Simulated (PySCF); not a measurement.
Gas-phase reaction: 3 SnH₂Cl₂ = 2 SnHCl₃ + SnH₂ + 2 H

Computed with PySCF (xtb for GFN2) and rigid-rotor harmonic-oscillator thermochemistry at 1 bar. † marks an energy on the PBE0/def2-TZVP geometry and frequencies; other levels use their own. MP2 freezes the core. Open shells (unrestricted): H (multiplicity 2); the rest are closed-shell singlets. GFN2 has no spin-polarisation term. Sn: scalar-relativistic def2 core potential, no spin-orbit coupling. SnH₂Cl₂, SnHCl₃, SnH₂: computed as isolated molecules; such fragments, hydroxides, amides, oligomers or adducts are transient or little studied in the gas. MP2 isn't extrapolated to the basis-set limit; its ΔH°(298 K) is 490.1 kJ in def2-SVP and 506.2 kJ in def2-TZVPP. The harmonic model lacks anharmonicity and excited electronic states, which grow with temperature; levels with a mode under 35 cm⁻¹ are left out. Soft modes under 120 cm⁻¹ make the harmonic entropy rough for SnH₂Cl₂, SnHCl₃.

```
level               ΔE electronic, kJ  ΔH°(298 K), kJ  ΔS°(298 K), J/K  ΔG°(1400 K), kJ
------------------  -----------------  --------------  ---------------  ---------------
GFN2-xTB                          516             491              210              184
M06-2X/def2-TZVP†                 556             524              206              217
MP2/def2-SVP†                     523             490              206              183
PBE/def2-TZVP†                    536             503              206              196
PBE0/def2-QZVP†                   552             519              206              213
PBE0/def2-SVP†                    545             512              206              206
ωB97X-V/def2-TZVP†                570             538              206              231
```
ΔH° is lowest at MP2/def2-SVP† and highest at ωB97X-V/def2-TZVP†. No reference value is set beside these.
